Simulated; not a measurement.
# Bands, cutoff and cost in G0W0 for PdS2 (1T monolayer)

Aim: see how the G0W0 gap of PdS2 (1T monolayer) on PBE moves with empty bands and screening cutoff, and what each rung costs.

Main program and level: unnamed code; G0W0 on PBE, plane waves, PAW.

### 1. The starting structure

The cell holds 3 atoms: 1 Pd and 2 S. Its edges and angles: a = 3.511 Å, b = 3.511 Å, c = 28.200 Å, α = 90.0°, β = 90.0°, γ = 120.0°. Vacuum lies along c.

The structure was relaxed with PBE-D3(BJ). The runs that relaxed it are not among those shown. The default PAW set here is soft_2. Its files were made with PBE. The Coulomb interaction is cut off across the vacuum.

### 2. 112 empty bands, screening to 30 eV

G0W0 replaces the xc potential by the self-energy, built once from these orbitals. Only a window of levels is corrected, while the sums run over the empty bands that the input names.

Input file input.yaml:

```yaml
crystal:
  lattice:
    - [3.5114524188, 0.0, 0.0]
    - [-1.7557262094, 3.0410069989, 0.0]
    - [0.0, 0.0, 28.2]
  atoms:
    - { symbol: Pd, position: [0.0, 0.0, 0.5] }
    - { symbol: S, position: [0.3333333333, 0.6666666667, 0.5445744451] }
    - { symbol: S, position: [0.6666666667, 0.3333333333, 0.4554255549] }
  periodic: [true, true, false]
kpoints:
  mp_grid: { grid: [6, 6, 1] }
hamiltonian:
  xc: pbe
scf:
  occupations: { method: fixed }
gw:
  n_empty_bands: 112
  ecut_chi: 30
  qp_bands: [v2, c2]
  qp_kpoints: band_edges
  screening: { model: contour_deformation }
```

The run is started by

```console
dft run input.yaml --threads 4 --pin off --max-ram 17510MiB --backend cpu --events-out ev --progress --plain --runs-dir out
```

Numbers of over 12 decimals in the logs are rounded to 6 here.

Log:

```text
Engine: dft, aarch64-unknown-linux-gnu
Pseudopotentials: kind: paw
Pseudopotential: Pd, paw, valence charge 18, recommended cutoff 420 eV (normal), Pd.paw
Pseudopotential: S, paw, valence charge 6, recommended cutoff 420 eV (normal), S.paw
Functional definition: PBE
  parameter kappa = 0.804
  parameter beta = 0.066725
  exchange = pbe_x(kappa = kappa, mu = beta*pi^2/3)
  correlation = pbe_c(beta = beta)
Crystal: 3 atoms, lattice volume = 301.130 Å³
Basis set: ecut = 420 eV, 5897 PW (Γ)
Bands: 19, of which v1, the nominal top of the filled ones, is band 15 counted from 1 (14 counted from 0)
Symmetry: 12 space group operations
Space group: P-3m1 (ITA 164), of the structure as read, at distance tolerance 6.7e-5 Å
k-points: 7 of 36
Non-local potential: Pd, projectors of the file, l = 0: 2, l = 1: 2, l = 2: 2, l = 3: 1
Non-local potential: S, projectors of the file, l = 0: 2, l = 1: 2, l = 2: 2
PAW form: soft (Blöchl's): semilocal exchange-correlation on the pseudo side does not see the compensation charge
PAW one-centre angular grid: Pd, 590 points (default); XC on 64 Gauss nodes
PAW one-centre angular grid: S, 110 points (default); XC on 64 Gauss nodes
Initial density: superposition of atomic densities (neutral atoms: chi_scale 0, normalization atom), corrected by the library's trained network
Initial wavefunctions: pseudopotential atomic-orbital guess
Functional: x = pbe(κ = 0.804, μ = 0.219515), c = pbe(β = 0.066725)
SCF iter   1: F=—  HF=-8777.501383 eV  |F-HF|=—  |Δ(HF+E_count)|=         —  Δρ=1.36e-3  dr2=3.55e-3  ethr=1.77e-3  ⟨swp⟩=7.4  Hψ=875  notcnv=0  defer=14
preconditioner: auto → none  [insulator: Δε(μ)=1.488 eV  Ē_g=9.035 eV  n_scr=16 (ndim 8)  ℏωp=10.0 eV  f_vac=0.777  ε∞_Penn≈2.2]
SCF iter   2: F=—  HF=-8777.502061 eV  |F-HF|=—  |Δ(HF+E_count)|=   6.78e-4  Δρ=6.05e-4  dr2=1.08e-3  ethr=1.18e-5  ⟨swp⟩=3.6  Hψ=397  notcnv=0  defer=14
SCF iter   3: F=—  HF=-8777.502686 eV  |F-HF|=—  |Δ(HF+E_count)|=   6.25e-4  Δρ=8.51e-4  dr2=3.35e-3  ethr=3.60e-6  ⟨swp⟩=3.7  Hψ=333  notcnv=0  defer=14  recentre
SCF iter   4: F=—  HF=-8777.502217 eV  |F-HF|=—  |Δ(HF+E_count)|=   4.69e-4  Δρ=1.09e-4  dr2=1.30e-5  ethr=3.60e-6  ⟨swp⟩=2.3  Hψ=222  notcnv=0  defer=14
SCF iter   5: F=—  HF=-8777.502252 eV  |F-HF|=—  |Δ(HF+E_count)|=   3.44e-5  Δρ=4.72e-5  dr2=2.45e-6  ethr=4.32e-8  ⟨swp⟩=3.6  Hψ=302  notcnv=0  defer=14
SCF iter   6: F=—  HF=-8777.502259 eV  |F-HF|=—  |Δ(HF+E_count)|=   7.36e-6  Δρ=9.91e-6  dr2=2.64e-7  ethr=8.18e-9  ⟨swp⟩=3.3  Hψ=306  notcnv=0  defer=14
SCF iter   7: F=-8777.502259 eV  HF=-8777.502259 eV  |F-HF|=7.17e-9  |Δ(HF+E_count)|=   8.30e-8  Δρ=2.38e-6  dr2=1.56e-8  ethr=3.33e-10  ⟨swp⟩=16.6  Hψ=872  notcnv=0
SCF 1 converged in 7 iterations: F = -8777.502259 eV  dr2 = 1.56e-8
  greatest PAW one-centre occupation: 0.999 electrons in one spin orbital (limit 2), on the Pd atom at site 0 (counted from 0), in its partial waves of l = 0
NSCF: frozen V_eff on 7 k-points
G₀W₀ screening: q 1/7
[... further progress lines ...]
SCF converged after 7 iterations
Free energy (F): -8777.502259 eV
Harris-Foulkes:  -8777.502259 eV  (|F-HF|=7.17e-9)
Internal energy: -8777.502259 eV  (E = F + TS)
E sigma→0 (E₀):  -8777.502259 eV
Fermi energy:    -6.297095 eV
--- Per-component energies (eV) ---
  E_band       = -765.266674
  E_kinetic    = 723.124607
  E_local      = -48318.561085  (includes V_loc(G=0)·N_el)
  E_nonlocal   = 272.180867
  E_hartree    = 23639.775403
  E_xc         = -361.930107
  E_vxc        = -385.240272  (∫ρ·V_xc dr)
  E_paw        = -4948.825561  (= ΣΔE_a)
  E_vpaw       = -336.311457  (= ΣTr[D̂ρ^β])
  E_aug_tail   = 0.000210  (compensation charges beyond the density's cutoff)
  E_ewald      = 20216.733408
  E_smearing   = -0.000000  (= −TS)
  E_closure    = -0.000000  (closes the sum)
  Σ components = -8777.502259   (vs F -8777.502259, Δ=0.00e0)
--- Band table (eV; the first three rows and the last of 7) ---
  k-point 0: bands = [... 11 lower, -7.3120, -6.9364, -6.2971, -6.2971, -3.7173, -3.7173, -0.6955, -0.4382]
  k-point 1: bands = [... 11 lower, -7.8771, -6.6272, -6.5279, -6.3892, -4.8037, -3.9773, -0.1482, -0.0051]
  k-point 2: bands = [... 11 lower, -8.3238, -7.7228, -7.1390, -6.9301, -4.7134, -4.0303, 0.0629, 1.2070]
  k-point 6: bands = [... 11 lower, -8.9211, -8.4698, -7.3702, -7.3702, -4.7478, -4.7478, 1.4119, 2.6481]
--- G₀W₀: contour deformation, 7 samples at zero and on the imaginary axis and 1 off it, 36 q-points, 112 empty bands' worth ---
  eigenvalues of the whole cell's RPA ε∞ on this k-mesh (on a slab, of 1 + 4πα/V) = 1.1548, 4.6218, 4.6218; static W/v taken at q = 0 is 0.441281
  bands read: the sum over 127 bands ends inside a degenerate multiplet in 2 slots, whose members it reads at an even weight; the widest, k=0: bands 127 to 128 (counted from 1) at 1/2 each
  gw.qp_kpoints: band_edges: 6 of 7 stored k-points solved, in 1 pass; an edge of the gap read off the rows below is read off those points alone
    valence top: of the k-points left out ik 3 came nearest to being solved in a further pass, in band 15 (counted from 1, as in the quasiparticle table): it holds the edge there only if its correction is more favourable than any solved in that band by at least 1.368 eV; those differ by 0.178 eV
    conduction bottom: of the k-points left out ik 3 came nearest to being solved in a further pass, in band 16 (counted from 1, as in the quasiparticle table): it holds the edge there only if its correction is more favourable than any solved in that band by at least 0.628 eV; those differ by 0.032 eV
    ik  band        ε_KS         Σx   Σc(E_QP)       V_xc       Z   E_QP_lin       E_QP  E_QP is
     0    14     -6.2971   -17.9807     1.9509   -16.2635  0.6833    -6.0657    -6.0634  root
     0    15     -6.2971   -17.9807     1.9509   -16.2635  0.6833    -6.0657    -6.0634  root
     0    16     -3.7173   -17.6455    -2.6527   -21.2325  0.6510    -2.7086    -2.7830  root
     0    17     -3.7173   -17.6455    -2.6527   -21.2325  0.6510    -2.7086    -2.7830  root
     1    14     -6.5279   -18.0644     2.2708   -15.9041  0.6743    -6.4179    -6.4173  root
     1    15     -6.3892   -19.8278     2.3500   -17.6795  0.6837    -6.1892    -6.1875  root
     1    16     -4.8037   -17.2631    -2.1741   -20.3472  0.6925    -3.8415    -3.8937  root
     1    17     -3.9773   -17.0279    -2.6880   -20.6683  0.6627    -2.9479    -3.0248  root
     2    14     -7.1390   -21.4870     2.9829   -18.6445  0.6710    -6.9996    -6.9985  root
     2    15     -6.9301   -20.8626     2.9283   -18.0147  0.6651    -6.8499    -6.8496  root
     2    16     -4.7134   -17.4120    -2.3127   -20.6434  0.6854    -3.7385    -3.7948  root
     2    17     -4.0303   -16.9252    -2.7742   -20.6516  0.6620    -2.9993    -3.0781  root
     4    14     -7.0873   -24.6757     3.7064   -21.0442  0.6651    -7.0127    -7.0124  root
     4    15     -6.4162   -19.7703     2.5049   -17.3944  0.6776    -6.2879    -6.2872  root
     4    16     -4.7368   -16.3255    -2.4174   -19.6534  0.6876    -3.7712    -3.8263  root
     4    17     -4.6410   -17.0820    -2.4779   -20.5117  0.6845    -3.6252    -3.6892  root
     5    14     -7.6897   -22.1365     3.5634   -18.6411  0.6390    -7.6222    -7.6217  root
     5    15     -6.9927   -23.1364     3.3407   -19.8857  0.6679    -6.9031    -6.9027  root
     5    16     -4.7399   -16.7563    -2.4006   -20.0670  0.6855    -3.7745    -3.8298  root
     5    17     -4.2873   -17.4170    -2.8584   -21.2341  0.6690    -3.2398    -3.3287  root
     6    14     -7.3702   -26.4312     4.1766   -22.3100  0.6565    -7.3149    -7.3147  root
     6    15     -7.3702   -26.4312     4.1766   -22.3100  0.6565    -7.3149    -7.3147  root
     6    16     -4.7478   -16.7246    -2.5880   -20.2543  0.6831    -3.7446    -3.8061  root
     6    17     -4.7478   -16.7246    -2.5880   -20.2543  0.6831    -3.7446    -3.8061  root
```

The job ended after 15 s (4 threads of Arm Neoverse V1, shared host; peak memory 0.73 GiB).

Numbers from this step:

```
bands summed                                 : 127
plane waves in the screening matrix          : 127
q-points in the mesh                         : 36
G0W0 gap on the mesh                         : 2.170 eV
k of the valence top                         : 0, 0, 0
k of the conduction bottom                   : 0, 0.1667, 0
starting gap on the mesh                     : 1.493 eV
Z at the valence top                         : 0.6833
Z at the conduction bottom                   : 0.6925
least direct G0W0 gap on the computed points : 2.294 eV
```

The gap on the mesh goes from 1.49 eV to 2.17 eV, a correction of +0.68 eV. Between the two edge states, bare exchange in place of the xc potential would open the gap by 4.80 eV, and correlation takes back 4.12 eV.

### 3. 278 empty bands, screening to 55 eV

Bands and screening cutoff are moved together, since each hides the error of the other.

Edit input.yaml of step 2 so:

```diff
@@ -16,5 +16,6 @@
   occupations: { method: fixed }
+  convergence: { dr2_threshold: 1.0e-10 }
 gw:
-  n_empty_bands: 112
-  ecut_chi: 30
+  n_empty_bands: 278
+  ecut_chi: 55.0
   qp_bands: [v2, c2]
```

Log:

```text
[...]
Crystal: 3 atoms, lattice volume = 301.130 Å³
Basis set: ecut = 420 eV, 5897 PW (Γ)
Bands: 19, of which v1, the nominal top of the filled ones, is band 15 counted from 1 (14 counted from 0)
[... 1 set-up line left out ...]
[...]
k-points: 7 of 36
[...]
SCF iter   1: F=—  HF=-8777.501383 eV  |F-HF|=—  |Δ(HF+E_count)|=         —  Δρ=1.36e-3  dr2=3.55e-3  ethr=1.77e-3  ⟨swp⟩=7.4  Hψ=875  notcnv=0  defer=14
[...]
SCF iter   9: F=-8777.502259 eV  HF=-8777.502259 eV  |F-HF|=4.73e-11  |Δ(HF+E_count)|=  2.26e-10  Δρ=9.92e-8  dr2=2.07e-11  ethr=1.00e-12  ⟨swp⟩=17.1  Hψ=887  notcnv=0
SCF 1 converged in 9 iterations: F = -8777.502259 eV  dr2 = 2.07e-11
[...]
NSCF: frozen V_eff on 7 k-points
G₀W₀ screening: q 1/7
[... further progress lines ...]
SCF converged after 9 iterations
Free energy (F): -8777.502259 eV
[...]
Internal energy: -8777.502259 eV  (E = F + TS)
E sigma→0 (E₀):  -8777.502259 eV
Fermi energy:    -6.297132 eV
[...]
--- Band table (eV; the first three rows and the last of 7) ---
  k-point 0: bands = [... 11 lower, -7.3120, -6.9364, -6.2971, -6.2971, -3.7173, -3.7173, -0.6955, -0.4382]
  k-point 1: bands = [... 11 lower, -7.8772, -6.6273, -6.5279, -6.3892, -4.8037, -3.9773, -0.1482, -0.0052]
  k-point 2: bands = [... 11 lower, -8.3238, -7.7228, -7.1390, -6.9301, -4.7134, -4.0303, 0.0629, 1.2070]
  k-point 6: bands = [... 11 lower, -8.9210, -8.4698, -7.3701, -7.3701, -4.7478, -4.7478, 1.4119, 2.6481]
[...]
0    14     -6.2971   -17.9807     1.6692   -16.2635  0.6779    -6.3453    -6.3451  root
     0    15     -6.2971   -17.9807     1.6692   -16.2635  0.6779    -6.3453    -6.3451  root
     0    16     -3.7173   -17.6455    -2.8331   -21.2326  0.6464    -2.9182    -2.9634  root
     0    17     -3.7173   -17.6455    -2.8331   -21.2326  0.6464    -2.9182    -2.9634  root
     1    14     -6.5279   -18.0649     2.0428   -15.9045  0.6688    -6.6461    -6.6455  root
     1    15     -6.3892   -19.8279     2.1023   -17.6796  0.6784    -6.4352    -6.4351  root
     1    16     -4.8037   -17.2631    -2.3480   -20.3473  0.6865    -4.0381    -4.0676  root
     1    17     -3.9773   -17.0279    -2.8843   -20.6683  0.6572    -3.1709    -3.2212  root
[...]
6    14     -7.3701   -26.4314     4.0667   -22.3101  0.6520    -7.4249    -7.4247  root
     6    15     -7.3701   -26.4314     4.0667   -22.3101  0.6520    -7.4249    -7.4247  root
     6    16     -4.7478   -16.7246    -2.7756   -20.2543  0.6767    -3.9599    -3.9938  root
     6    17     -4.7478   -16.7246    -2.7756   -20.2543  0.6767    -3.9599    -3.9938  root
```

Wall time 48 s (4 threads); peak memory 1.5 GiB; 3 min of CPU time.

Numbers from this step:

```yaml
bands_summed: 293
plane_waves_in_the_screening_matrix: 275
q_points_in_the_mesh: 36
g0w0_gap_on_the_mesh: 2.278 eV
k_of_the_valence_top: 0, 0, 0
k_of_the_conduction_bottom: 0, 0.1667, 0
starting_gap_on_the_mesh: 1.493 eV
z_at_the_valence_top: 0.6779
z_at_the_conduction_bottom: 0.6865
least_direct_g0w0_gap_on_the_computed_points: 2.368 eV
```

Against the run with 6×6×1 mesh, 112 empty bands, screening to 30 eV, the gap moves by +0.11 eV.

### 4. Convergence and cost

Times are wall times on 4 threads of Arm Neoverse V1, shared host, good to a factor of about two.

| mesh | files | frequency | bands summed | cutoff (eV) | start (eV) | G0W0 (eV) | time | host memory (GiB) |
| --- | --- | --- | --- | --- | --- | --- | --- | --- |
| 6×6×1 | default PAW | contour deformation | 127 | 30 | 1.493 | 2.170 | 15 s | 0.73 |
| 6×6×1 | default PAW | contour deformation | 293 | 55 | 1.493 | 2.278 | 48 s | 1.5 |

The parts of the quasiparticle energy at the two band edges (eV; QP = start + Σx + Σc − Vxc):

| run | edge | start | Σx | Σc | Vxc | Z | QP |
| --- | --- | --- | --- | --- | --- | --- | --- |
| 127 bands | valence top | -6.30 | -17.98 | 1.95 | -16.26 | 0.68 | -6.06 |
| 127 bands | conduction bottom | -4.80 | -17.26 | -2.17 | -20.35 | 0.69 | -3.89 |
| 293 bands | valence top | -6.30 | -17.98 | 1.67 | -16.26 | 0.68 | -6.35 |
| 293 bands | conduction bottom | -4.80 | -17.26 | -2.35 | -20.35 | 0.69 | -4.07 |

### 5. Results

| Quantity | Value |
| --- | --- |
| 127 bands, 30 eV | 2.170 eV |
| 293 bands, 55 eV | 2.278 eV |
| estimated limit in bands and cutoff | 2.36 eV |
| mesh and start | 6×6×1, PBE |

What this shows: A line in one over the bands through the two rungs gives 2.36 eV, +0.08 eV from the top rung; with two points alone it is an unchecked estimate. The rungs stand 0.19 eV (127 bands) and 0.08 eV (293 bands) from it. From 127 to 293 bands the gap moves by +0.11 eV while the time grows 3.2-fold. Σc changes by −0.28 eV at the valence top and −0.17 eV at the conduction bottom, so the levels themselves move more than the gap between them. The 6×6×1 mesh misses a band edge: over a band path and the mesh of a run apart the PBE gap is 1.23 eV, so the G0W0 gap over the zone may lie about 0.26 eV below its value on the mesh. The mesh in the plane is coarse for a sheet; gap and any exciton binding can still move on denser ones. The runs have no spin polarisation. For a closed low-spin shell that is the natural state; where a d or f shell is open it is a constraint, and the gap is then not the crystal's own. With d states at the gap, one-shot GW leans hard on its start. The many-body steps are scalar-relativistic: spin-orbit coupling is not in them.

[Paths, hosts, dates, memory and timing lines, banners, echoed tables and standing remarks are left out of the program output.]

[Logs are printed without paths, hosts, clocks, repeated set-up lines and the standing remarks that a program may print on its own settings, such as how far it seeks lower states.]

[Runs of the session that timed out or met a known fault of the program may be left out.]

[Cells called generated may have been cut or substituted from an entry of the Crystallography Open Database or the Materials Project.]

[Hosts, paths, dates, database ids (printed as entryN), source tags and the programs' standing remarks are cut or masked in the printed files.]
